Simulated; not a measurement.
## Quick settings and what they miss: TiBO3 (P1, 10 atoms in the cell)

Self-consistent single point.

```xyz
10
Lattice="2.3514 1.3576 4.9965 -2.3514 1.3576 4.9965 0.0000 -2.7152 4.9965" Properties=species:S:1:pos:R:3 pbc="T T T"
Ti     0.0166     0.0405     7.4636
Ti    -0.0205    -0.0515    -0.0484
B     -0.0159    -0.0041    11.2045
B      0.0349    -0.0656     3.7351
O     -0.9492    -1.3656     6.1944
O      0.9400     1.2988     8.7703
O      1.6263    -0.1595     6.3229
O     -1.6449     0.1229     8.7243
O     -0.6442     1.6015     6.2783
O      0.6569    -1.4176     8.8080
```
Moments meant for the start (each program seeds them in its own way; μB, in the order of the atoms Ti Ti B B O O O O O O): 1.0 1.0 0.0 0.0 0.0 0.0 0.0 0.0 0.0 0.0.

Computed with PBEsol, PAW files made with PBE (plane waves).

Base settings: basis.ecutwfc = 420 eV; kpoints.mp_grid.grid = 4 4 4; hamiltonian.xc = pbesol; hamiltonian.pseudopotentials = {kind: paw} (the program's default PAW files); magnetization.spin_polarized = true; scf.occupations.method = cold; scf.occupations.width = 0.1 eV.

Tight run (finer mesh or higher cutoff; not a proven limit): basis.ecutwfc: 420 eV → 590 eV; kpoints.mp_grid.grid: 4 4 4 → 6 6 6; scf.convergence.dr2_threshold: default (1e-07 eV) → 1e-09 eV. It gave Fermi level (on the code's own zero) 10.53 eV; pressure -5.28 GPa; largest force (vector length) 5.048 eV/Å; size of the cell's spin moment 2.00 μB.

Quick runs, as changes from the base:
- A: the base itself
- B: basis.ecutwfc: 420 eV → 295 eV
- C: basis.ecutwfc: 420 eV → 335 eV; kpoints.mp_grid.grid: 4 4 4 → 2 2 2; hamiltonian.xc: pbesol → lda; scf.occupations.method: cold → methfessel_paxton; scf.occupations.width: 0.1 eV → 0.272 eV; scf.convergence.dr2_threshold: default (1e-07 eV) → 0.0001 eV [LDA (PW92)]
- D: basis.ecutwfc: 420 eV → 250 eV; kpoints.mp_grid.grid: 4 4 4 → 6 6 6; kpoints.mp_grid.shift: default → 0.5 0.5 0.5

Dashes: energy of C, another energy zero.

† marks runs with another functional, U, potentials or spin treatment: their distance from the tight run is not a convergence error alone.

The count of work is k-points × plane waves × bands × iterations; it is no time. 

Pressures in the table are the program's without its Pulay estimate, at a fixed set of plane waves; the tight run's value above holds the estimate.

The starting cell comes from a database of computed structures (which also holds hypothetical and non-ambient phases and stackings), without a prior relaxation at this level. Its atoms were displaced at random from the sites of space group no. 167. The magnetic order is the one reached from the typed start; others were not searched systematically. In the base run, with a pressure of about -5 GPa the cell is away from its equilibrium volume at this level. In the base run, forces exceed 1 eV/Å. Without a gap this mesh is coarse (it stands for a supercell whose shortest vector is 19 Å).

| run | energy less tight (meV/atom) | pressure less tight (GPa) | largest miss in a force vector (eV/Å) | count of work / tight |
|---|---|---|---|---|
| A | 2.5 | -0.51 | 0.010 | 0.17 |
| B | 268.1 | -28.01 | 0.194 | 0.099 |
| C† | – | -16.54 | 0.174 | 0.015 |
| D | 1050.6 | -85.03 | 0.959 | 0.23 |

Among the runs at the tight run's level, the energy misses run from 2.5 to 1050.6 meV/atom.

Left out of this page: 2 runs of the series outside the window shown, repeating another row's setting, or not comparable.

Keys are those of the program.
